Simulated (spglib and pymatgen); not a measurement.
```
CELL_PARAMETERS angstrom
     -2.05041     2.05041     4.94609
      2.05041    -2.05041     4.94609
      2.05041     2.05041    -4.94609
ATOMIC_POSITIONS crystal
  Nd 0.00000 0.00000 0.00000
  Fe 0.25000 0.75000 0.50000
  Si 0.63367 0.63367 0.00000
  Si 0.36633 0.36633 0.00000
  Os 0.75000 0.25000 0.50000
```

**Question.** Compute the reciprocal basis b1, b2, b3 (a_i·b_j = 2π δ_ij).

**Answer.** rows in 1/Å:
```
0.0000  1.5322  0.6352
1.5322  0.0000  0.6352
1.5322  1.5322  0.0000
```

Zone volume 2.982 Å⁻³.

**Question.** How many irreducible k-points remain of a Γ-centred 8×8×8 mesh, with time reversal?

**Answer.** 59 of 512.

The structure is the DFT-relaxed one (GGA, GGA+U or r2SCAN) of Materials Project entry mp-1220162. (spglib and pymatgen; tolerance 0.01 Å.)
